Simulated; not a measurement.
BH3Na, SMILES [BH3-][Na], charge -1.

Geometry optimised at B3LYP-D3(BJ)/def2-TZVPD.

Two levels are set side by side: PBE/def2-TZVPD and PBE0/def2-TZVPD. Energy differences of separate SCF runs at the same geometry; the states with an electron removed or added have multiplicity 2. Differences are taken from unrounded values.

| quantity | PBE0 | PBE | PBE minus PBE0 |
|---|---|---|---|
| vertical ionisation energy (eV) | 0.75 | 0.88 | 0.14 |
| vertical singlet–triplet gap (eV) | 0.25 | 0.41 | 0.17 |
